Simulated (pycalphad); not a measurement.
An equivalent pycalphad script:

```python
from pycalphad import Database, equilibrium, calculate, variables as v
import numpy as np
db = Database('COST507.tdb')
comps = ['TI', 'TA', 'VA']
phases = ['BCC_A2', 'HCP_A3', 'LIQUID']
eq = equilibrium(db, comps, phases, {v.X('TA'): 0.391, v.T: np.arange(3500, 499, -100), v.P: 101325, v.N: 1}, output=['HM', 'SM'])
```

All values are pycalphad results on the COST 507 light-alloy database (1999) (1 atm), not direct measurements. These are 1990s assessments: newer ones move some temperatures and phases. Amounts are mole fractions of atoms. Kinetics are ignored, which matters at the lower temperatures.

Results at three of the temperatures:

```
T = 1500.00 K, P = 101325 Pa, N = 1 mol of atoms
G = -92388 J/mol, H = 40612 J/mol, S = 88.67 J/(mol K)  (SER reference)
chemical potentials (J/mol): Ti -86008, Ta -102325
phase             fraction      x(Ti)      x(Ta)
BCC_A2              1.0000     0.6090     0.3910
```

```
T = 800.00 K, P = 101325 Pa, N = 1 mol of atoms
G = -36411 J/mol, H = 16427 J/mol, S = 66.05 J/(mol K)  (SER reference)
chemical potentials (J/mol): Ti -32573, Ta -42389
phase             fraction      x(Ti)      x(Ta)
BCC_A2              0.5534     0.3163     0.6837
HCP_A3              0.4466     0.9717     0.0283
```

```
T = 500.00 K, P = 101325 Pa, N = 1 mol of atoms
G = -19026 J/mol, H = 5712 J/mol, S = 49.48 J/(mol K)  (SER reference)
chemical potentials (J/mol): Ti -16864, Ta -22393
phase             fraction      x(Ti)      x(Ta)
HCP_A3              0.5908     0.9947     0.0053
BCC_A2              0.4092     0.0520     0.9480
```

Changes of the phase set, refined by bisection:

| T (°C) | phases above | phases below |
|---|---|---|
| 2115.8 | LIQUID | BCC_A2 + LIQUID |
| 1962.3 | BCC_A2 + LIQUID | BCC_A2 |
| 625.1 | BCC_A2 | BCC_A2 + HCP_A3 |

BCC_A2 is bcc; HCP_A3 is hcp.
